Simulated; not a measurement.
We look at the strain energy of BeSe, cell A over cell B. The value is E(A) − E(B), in meV per atom.

A: BeSe (wurtzite, P6₃mc), 4 atoms in the cell, strained: lattice held at the given values; this is a structure built by hand that this text hasn't matched to a measured one, k-point mesh 9×9×5 on the run's own vectors.
```
BeSe
1.0
    3.76397     0.00000     0.00000
   -1.88199     3.25969     0.00000
    0.00000     0.00000     5.80887
Be Se
2 2
Direct
  0.66667   0.33333   0.00320
  0.33333   0.66667   0.50320
  0.66667   0.33333   0.62200
  0.33333   0.66667   0.12200
```

B: BeSe (wurtzite, P6₃mc), 4 atoms in the cell, strained: lattice held at the given values; this is a structure built by hand that this text hasn't matched to a measured one, k-point mesh 9×9×5 on the run's own vectors.
```yaml
crystal:
  lattice:
    - [3.61920, 0.00000, 0.00000]
    - [-1.80960, 3.13432, 0.00000]
    - [0.00000, 0.00000, 5.92742]
  atoms:
    - { symbol: Be, position: [0.66667, 0.33333, 0.99992] }
    - { symbol: Be, position: [0.33333, 0.66667, 0.49992] }
    - { symbol: Se, position: [0.66667, 0.33333, 0.62528] }
    - { symbol: Se, position: [0.33333, 0.66667, 0.12528] }
```

Plane-wave PAW calculations with the program, its PAW set soft_1, cutoff 420 eV. The structures are at rest with PBE, within the held lattices; other levels are single points on them. HSE06 runs on coarser k-point meshes, mended by the PBE difference between the two meshes. Neutral cells; Fermi-Dirac smearing of at most 0.05 eV in the solids, energies taken to zero width. The lattices are those relaxed with PBE or held as stated, so at other levels the solids can be strained, which adds to the spread. A dispersion term (D3(BJ), or D4 for r2SCAN) was computed beside these levels and is taken off wherever the name lacks it. Space groups of crystals are read within 0.01 Å. Static lattices, no vibrational contributions.

**Question.** Predict the value from PBE.

**Answer.** 19 meV/atom for A less B, so BeSe (wurtzite, P6₃mc) (B) lies lower.

**Question.** How does the value move with the functional?

**Answer.** 
```json
[
 {"Functional": "HSE06", "value (meV/atom)": "29", "less PBE": "10"}
]
```

The levels shown span 10 meV/atom, from PBE (19) to HSE06 (29).
